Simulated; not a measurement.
Input and output of a self-consistent single point for BaAlGeH (P3m1, 4 atoms in the cell) (unnamed code).

Level of theory: PBEsol, PAW files made with PBE (plane waves; the unnamed code).

```xyz
4
Lattice="4.4007 0.0000 0.0000 -2.2004 3.8111 0.0000 0.0000 0.0000 5.2721" Properties=species:S:1:pos:R:3 pbc="T T T"
Ba     0.0000     2.5408     0.5220
Al     0.0000     0.0000     3.3813
Ge     2.2004     1.2704     2.9141
H      0.0000     0.0000     5.1292
```

Reference input (self-consistent single point, DFT, LDA (PW92), plane waves, PAW files made with PBE): kpoints.mp_grid.grid = 5 5 3; hamiltonian.xc = lda; hamiltonian.pseudopotentials = {kind: paw} (the program's default PAW files); scf.occupations.method = fermi_dirac; scf.occupations.width = 0.01 eV. This run's input differs from it in these lines:

Input for the unnamed code:
```diff
@@ -14,3 +14,3 @@
 hamiltonian:
-  xc: lda
+  xc: pbesol
   pseudopotentials: { paw: { folder: ./paw }, kind: paw }
```

Output, abridged:

```
SCF iter   1: F=—  HF=-10659.799196 eV  |F-HF|=—  |Δ(HF+E_count)|=         —  Δρ=4.68e-2  dr2=3.32e0  ethr=3.10e-3  ⟨swp⟩=9.1  Hψ=1498  notcnv=0
all-band conjugate gradients solve this SCF's bands
preconditioner: auto → Resta (q_TF=auto, 2.252 Å⁻¹)
SCF iter   2: F=—  HF=-10658.771953 eV  |F-HF|=—  |Δ(HF+E_count)|=    1.03e0  Δρ=1.86e-2  dr2=3.91e-1  ethr=3.10e-3  ⟨swp⟩=3.0  Hψ=563  notcnv=0
   [... lines left out ...]
SCF iter   5: F=—  HF=-10658.637472 eV  |F-HF|=—  |Δ(HF+E_count)|=   1.15e-3  Δρ=4.80e-4  dr2=1.95e-4  ethr=2.31e-5  ⟨swp⟩=2.2  Hψ=326  notcnv=0
SCF iter   6: F=—  HF=-10658.637506 eV  |F-HF|=—  |Δ(HF+E_count)|=   3.42e-5  Δρ=7.58e-5  dr2=6.54e-6  ethr=6.95e-7  ⟨swp⟩=3.0  Hψ=372  notcnv=0
SCF iter   7: F=—  HF=-10658.637510 eV  |F-HF|=—  |Δ(HF+E_count)|=   3.22e-6  Δρ=2.15e-5  dr2=6.38e-7  ethr=2.34e-8  ⟨swp⟩=3.0  Hψ=384  notcnv=0
SCF iter   8: F=-10658.637510 eV  HF=-10658.637510 eV  |F-HF|=1.39e-8  |Δ(HF+E_count)|=   1.03e-7  Δρ=4.56e-6  dr2=3.49e-8  ethr=3.57e-10  ⟨swp⟩=6.9  Hψ=1176  notcnv=0
SCF 1 converged in 8 iterations: F = -10658.637510 eV  dr2 = 3.49e-8
Free energy (F): -10658.637510 eV
Internal energy: -10658.637510 eV  (E = F + TS)
E sigma→0 (E₀):  -10658.637510 eV
Fermi energy:    7.582570 eV
--- Forces (eV/Å), atoms counted from 1 ---
  atom   1  Ba     0.00000000    -0.00000000     0.04754160
  atom   2  Al     0.00000000     0.00000000    -0.04616680
  atom   3  Ge     0.00000000    -0.00000000    -0.00790476
  atom   4  H      0.00000000    -0.00000000     0.00640550
--- Stress (GPa, compression-positive) ---
       -2.943520       0.000000       0.000000
        0.000000      -2.943520       0.000000
        0.000000       0.000000      -2.851466
  P = ⅓ Tr σ = -2.9128 GPa (-29.128 kbar)
  The stress holds the Pulay correction. Without it, at fixed plane waves, as pw.x and ABINIT print it: P = -2.9470 GPa
```

The run converged in 8 iterations. Against the reference run the pressure goes from -4.34 to -2.91 GPa, the largest force goes from 0.055 to 0.048 eV/Å and the gap on the mesh stays at 1.073 eV.

The starting cell comes from a database of computed structures (which also holds hypothetical and non-ambient phases and stackings), without a prior relaxation at this level. Its lattice was rescaled by a random factor within 2.5 % of one. The unnamed code's pressure includes its estimate of the finite-basis (Pulay) stress.
